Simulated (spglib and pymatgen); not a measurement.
Space group C2/m (No. 12); a = 14.6179 Å, b = 3.8932 Å, c = 5.2894 Å, α = 90.00°, β = 96.08°, γ = 90.00°

```json
[
 {"atom": "Sm", "site": "4i", "symmetry": "m", "x": "0.1345", "y": "0.0000", "z": "0.0715"},
 {"atom": "C", "site": "4i", "symmetry": "m", "x": "0.3281", "y": "0.0000", "z": "0.4056"},
 {"atom": "C", "site": "2c", "symmetry": "2/m", "x": "0.5000", "y": "0.5000", "z": "0.5000"},
 {"atom": "N", "site": "4i", "symmetry": "m", "x": "0.0113", "y": "0.0000", "z": "0.7330"},
 {"atom": "N", "site": "4i", "symmetry": "m", "x": "0.3104", "y": "0.0000", "z": "0.1707"},
 {"atom": "N", "site": "4i", "symmetry": "m", "x": "0.3426", "y": "0.0000", "z": "0.6356"}
]
```

Q: What layers does a cut along (010) meet, and what is the surface unit cell?

A: Surface mesh 5.289 Å × 14.618 Å, angle 96.1°, area 76.88 Å². The stacking repeats (up to a lateral shift) every 1.947 Å. Layers (atoms within 0.1 Å grouped), per mesh:

| layer | height (Å) | atoms | gap to next (Å) |
|---|---|---|---|
| 1 | 0.00 | C3 N6 Sm2 | 1.95 |

Coordinates from mp-568498 of the Materials Project (computed, not measured). By spglib and pymatgen, symprec 0.01 Å.
